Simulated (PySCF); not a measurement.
Gas-phase reaction: SiCl2 + i-Si4H10 + 4 Cl2 = 5 SiH2Cl2

Method: PySCF energies plus ideal-gas RRHO corrections (1 bar). † marks an energy on the PBE0/def2-TZVP geometry and frequencies; other levels use their own. MP2 freezes the core. 6-31G* has spherical d functions here. All species are closed-shell singlets. MP2 isn't extrapolated to the basis-set limit; its ΔH°(298 K) is -1647.5 kJ in def2-SVP and -1653.3 kJ in def2-TZVPP. The harmonic model lacks anharmonicity and excited electronic states, which grow with temperature; levels with a mode under 35 cm⁻¹ are left out. Internal rotation in i-Si4H10 is treated as a harmonic vibration of one conformer, which makes the entropy rough.

ΔH° and ΔS° at 298 K: BLYP/def2-TZVP† -1407 kJ, -147 J/K; HF/6-31G* -1667 kJ, -149 J/K; M06-2X/def2-TZVP† -1566 kJ, -147 J/K; MP2/def2-TZVPP† -1653 kJ, -147 J/K.

Q: With the heat capacities included, give log10 K (1 bar) at 1200, 1400, 1600, 2000, 2500 K from BLYP/def2-TZVP†, HF/6-31G*, M06-2X/def2-TZVP†, MP2/def2-TZVPP†.

A: 
| T (K) | BLYP/def2-TZVP† | HF/6-31G* | M06-2X/def2-TZVP† | MP2/def2-TZVPP† |
|---|---|---|---|---|
| 1200 | 53.0 | 64.1 | 59.9 | 63.7 |
| 1400 | 44.1 | 53.7 | 50.1 | 53.3 |
| 1600 | 37.5 | 45.8 | 42.7 | 45.6 |
| 2000 | 28.3 | 34.8 | 32.4 | 34.7 |
| 2500 | 20.8 | 26.0 | 24.2 | 26.0 |
